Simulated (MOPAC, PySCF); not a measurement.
[Nb(OH)5], neutral singlet in the gas phase. 

Cartesian coordinates (Å):
```xyz
11

Nb    -0.0024     0.0595    -0.2701
O     -1.1050    -0.3212    -1.7903
H     -1.9219     0.1906    -1.9350
O     -0.4557    -0.6777     1.4963
H     -0.0535    -1.5452     1.6849
O      1.3712     1.3712    -0.5716
H      1.1625     2.3020    -0.3686
O      1.1727    -1.4172    -0.4967
H      1.7277    -2.1495    -0.1881
O     -1.1898     1.4412     0.3875
H     -1.6038     1.3962     1.2683
```
Charge 0, spin multiplicity 1.

All levels are single points at this geometry (PBE-D3(BJ)/def2-SVP); Pople sets use spherical d functions. Orbital energies aren't observables, and empty levels follow the basis.

B3LYP-D3(BJ)/def2-TZVP in PySCF gives HOMO (eV) = -8.34.

**Question.** Estimate the HOMO (eV) from each of these levels: TPSSh-D3(BJ)/def2-TZVP in PySCF; B3LYP/6-311+G** (LANL2DZ on Nb) in PySCF; BP86/6-31G* (LANL2DZ on Nb) in PySCF; HF/6-31G* (LANL2DZ on Nb) in PySCF; PM7 in MOPAC.

**Answer.** 
| level | HOMO (eV) |
|---|---|
| TPSSh-D3(BJ)/def2-TZVP in PySCF | -7.68 |
| B3LYP/6-311+G** (LANL2DZ on Nb) in PySCF | -8.50 |
| BP86/6-31G* (LANL2DZ on Nb) in PySCF | -6.67 |
| HF/6-31G* (LANL2DZ on Nb) in PySCF | -12.74 |
| PM7 in MOPAC | -10.83 |
